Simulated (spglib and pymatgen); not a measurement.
ZrZnNi₄ in F-43m

Space group F-43m (No. 216); a = 6.7093 Å, b = 6.7093 Å, c = 6.7093 Å, α = 90.00°, β = 90.00°, γ = 90.00°

```json
[
 {"atom": "Zr", "site": "4a", "symmetry": "-43m", "x": "0.0000", "y": "0.0000", "z": "0.0000"},
 {"atom": "Zn", "site": "4d", "symmetry": "-43m", "x": "0.7500", "y": "0.7500", "z": "0.7500"},
 {"atom": "Ni", "site": "16e", "symmetry": ".3m", "x": "0.3759", "y": "0.3759", "z": "0.3759"}
]
```

Problem. List all atoms of the conventional cell.

Solution. 24 atoms, in fractional coordinates:

| atom | x | y | z |
|---|---|---|---|
| Zr | 0.0000 | 0.0000 | 0.0000 |
| Zr | 0.0000 | 0.5000 | 0.5000 |
| Zr | 0.5000 | 0.0000 | 0.5000 |
| Zr | 0.5000 | 0.5000 | 0.0000 |
| Zn | 0.2500 | 0.2500 | 0.7500 |
| Zn | 0.2500 | 0.7500 | 0.2500 |
| Zn | 0.7500 | 0.2500 | 0.2500 |
| Zn | 0.7500 | 0.7500 | 0.7500 |
| Ni | 0.1241 | 0.1241 | 0.3759 |
| Ni | 0.1241 | 0.3759 | 0.1241 |
| Ni | 0.1241 | 0.6241 | 0.8759 |
| Ni | 0.1241 | 0.8759 | 0.6241 |
| Ni | 0.3759 | 0.1241 | 0.1241 |
| Ni | 0.3759 | 0.3759 | 0.3759 |
| Ni | 0.3759 | 0.6241 | 0.6241 |
| Ni | 0.3759 | 0.8759 | 0.8759 |
| Ni | 0.6241 | 0.1241 | 0.8759 |
| Ni | 0.6241 | 0.3759 | 0.6241 |
| Ni | 0.6241 | 0.6241 | 0.3759 |
| Ni | 0.6241 | 0.8759 | 0.1241 |
| Ni | 0.8759 | 0.1241 | 0.6241 |
| Ni | 0.8759 | 0.3759 | 0.8759 |
| Ni | 0.8759 | 0.6241 | 0.1241 |
| Ni | 0.8759 | 0.8759 | 0.3759 |

Coordinates from mp-11533 of the Materials Project (computed, not measured). Worked out with spglib and pymatgen to 0.01 Å.
